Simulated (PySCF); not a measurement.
Isomers of CH6O2Si. Isolated molecules, 0 K electronic values unless said otherwise. One relaxed conformer stands for each flexible species; it need not be the lowest. Strings in code marks are SMILES.

All values below come from PySCF with PBE-D3(BJ)/def2-TZVP // B3LYP-D3(BJ)/def2-TZVP. All candidates: neutral, multiplicity 1. Delta-SCF ions had no search for a lower state. Excitations are Tamm–Dancoff values on a coarser integration grid. The basis has no diffuse functions, so Rydberg states are missing or too high.

* **HOMO**: -5.93 eV
* **S1 excitation (TDA)**: 5.15 eV
* **vertical ionisation energy (Delta-SCF)**: 9.37 eV

Problem. Identify which member has these values.
A) `OCO[SiH3]` (H–O–C–O torsion -66°, O–C–O–Si torsion -57°)
B) `OC[SiH2]O`
C) `CO[SiH2]O` (C–O–Si–O torsion -165°, O–Si–O–H torsion 55°)
D) `C[SiH](O)O` (O–Si–O–H torsion 118°, O–Si–O–H torsion -51°)

Solution. B, `OC[SiH2]O`. The others give `C[SiH](O)O` (O–Si–O–H torsion 118°, O–Si–O–H torsion -51°): -6.87 eV, 6.87 eV, 10.05 eV; `OCO[SiH3]` (H–O–C–O torsion -66°, O–C–O–Si torsion -57°): -6.84 eV, 6.47 eV, 10.06 eV; `CO[SiH2]O` (C–O–Si–O torsion -165°, O–Si–O–H torsion 55°): -6.62 eV, 6.37 eV, 9.87 eV
